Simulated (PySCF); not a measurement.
C₂HF₄, SMILES F[C](F)C(F)F (connectivity only; charge and spin as stated), charge +1, multiplicity 1.

Geometry: r2SCAN-D4/def2-SVP. The spin state was assumed, not searched. The isomer is the one that the SMILES or the coordinates give; other isomers of the formula were not compared. The values are those of a single conformer.

Computed with r2SCAN-D4/def2-SVP (PySCF 2.14.0).

Frequencies are harmonic and unscaled.

Computed vibrational spectrum:
| mode | ν (cm⁻¹) | IR (km/mol) | Raman (Å⁴/amu) | depolarisation | moving atoms (share of kinetic energy) |
|---|---|---|---|---|---|
| 1 | 34 | 1.0 | 0.1 | 0.75 | F 97 % |
| 2 | 204 | 5.1 | 0.0 | – | F 95 % |
| 3 | 254 | 13.6 | 2.3 | 0.39 | F 66 %, C 28 % |
| 4 | 420 | 14.4 | 0.6 | 0.75 | F 55 %, C 38 % |
| 5 | 491 | 0.0 | 2.9 | 0.75 | F 80 %, C 18 % |
| 6 | 578 | 24.1 | 0.9 | 0.50 | F 78 %, C 18 % |
| 7 | 760 | 13.1 | 3.7 | 0.15 | F 71 %, C 28 % |
| 8 | 873 | 17.4 | 1.1 | 0.75 | C 79 %, F 17 % |
| 9 | 1175 | 105.5 | 4.0 | 0.55 | C 49 %, F 41 %, H 10 % |
| 10 | 1230 | 139.4 | 4.4 | 0.75 | C 35 %, H 34 %, F 31 % |
| 11 | 1325 | 61.2 | 2.6 | 0.66 | H 69 %, C 26 % |
| 12 | 1357 | 60.4 | 4.4 | 0.75 | H 58 %, C 37 % |
| 13 | 1504 | 141.5 | 11.4 | 0.15 | C 68 %, F 29 % |
| 14 | 1631 | 352.6 | 1.3 | 0.75 | C 72 %, F 27 % |
| 15 | 2958 | 44.6 | 137.1 | 0.22 | H 93 % |
